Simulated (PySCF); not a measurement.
Gas-phase reaction: 2 SnH₂F₂ → SnF₄ + SnH₄

Method: PySCF energies plus ideal-gas RRHO corrections (1 bar). † marks an energy on the PBE0/def2-TZVP geometry and frequencies. CCSD(T) freezes the core. All species are closed-shell singlets. B3LYP is the form with VWN-RPA correlation. Sn: scalar-relativistic def2 core potential, no spin-orbit coupling. SnH₂F₂: computed as isolated molecules; such fragments, hydroxides, amides, oligomers or adducts are transient or little studied in the gas. CCSD(T) isn't extrapolated to the basis-set limit; its ΔH°(298 K) is 35.4 kJ in def2-SVP and 35.9 kJ in def2-TZVPP. The harmonic model lacks anharmonicity and excited electronic states, which grow with temperature; levels with a mode under 35 cm⁻¹ are left out.

ΔH° and ΔS° at 298 K: B3LYP/def2-TZVP† 50 kJ, -31 J/K; CCSD(T)/def2-SVP† 35 kJ, -31 J/K; CCSD(T)/def2-TZVPP† 36 kJ, -31 J/K; HF/def2-TZVP† 45 kJ, -31 J/K; M06-2X/def2-TZVP† 56 kJ, -31 J/K.

Question: With the heat capacities included, give log10 K (1 bar) at 500, 800, 1200, 1600, 1800 K from B3LYP/def2-TZVP†, CCSD(T)/def2-SVP†, CCSD(T)/def2-TZVPP†, HF/def2-TZVP†, M06-2X/def2-TZVP†.

Answer: 
```tsv
T (K)	B3LYP/def2-TZVP†	CCSD(T)/def2-SVP†	CCSD(T)/def2-TZVPP†	HF/def2-TZVP†	M06-2X/def2-TZVP†
500	-6.8	-5.3	-5.4	-6.3	-7.5
800	-4.9	-3.9	-4.0	-4.6	-5.3
1200	-3.8	-3.2	-3.2	-3.6	-4.1
1600	-3.3	-2.8	-2.8	-3.1	-3.4
1800	-3.1	-2.6	-2.7	-2.9	-3.2
```
